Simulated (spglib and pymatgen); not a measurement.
**Nb4Co2PdSe12: a form to analyse**

```
Nb4Co2PdSe12
1.0
    6.69990    -1.71809     0.00000
    6.69990     1.71809     0.00000
   -6.03738     0.00000    18.40924
Nb Co Pd Se
4 2 1 12
Direct
  0.25660   0.25660   0.59530
  0.74340   0.74340   0.40470
  0.37960   0.37960   0.85110
  0.62040   0.62040   0.14890
  0.22760   0.22760   0.28310
  0.77240   0.77240   0.71690
  0.00000   0.00000   0.00000
  0.13030   0.13030   0.45420
  0.86970   0.86970   0.54580
  0.96520   0.96520   0.11840
  0.03480   0.03480   0.88160
  0.19050   0.19050   0.76680
  0.80950   0.80950   0.23320
  0.59980   0.59980   0.28110
  0.40020   0.40020   0.71890
  0.80980   0.80980   0.92750
  0.19020   0.19020   0.07250
  0.62320   0.62320   0.61260
  0.37680   0.37680   0.38740
```

Task: Give the reciprocal lattice vectors (with 2π) and the volume of the Brillouin zone.

Result: rows in 1/Å:
```
 0.4689  -1.8285   0.1538
 0.4689   1.8285   0.1538
 0.0000   0.0000   0.3413
```

Zone volume 0.5853 Å⁻³.

Task: Reduce the Γ-centred 10×10×2 Monkhorst–Pack mesh by symmetry and time reversal: how many points are left?

Result: 62 of 200.

The structure is the DFT-relaxed one (GGA, GGA+U or r2SCAN) of Materials Project entry mp-624253. Worked out with spglib and pymatgen to 0.01 Å.
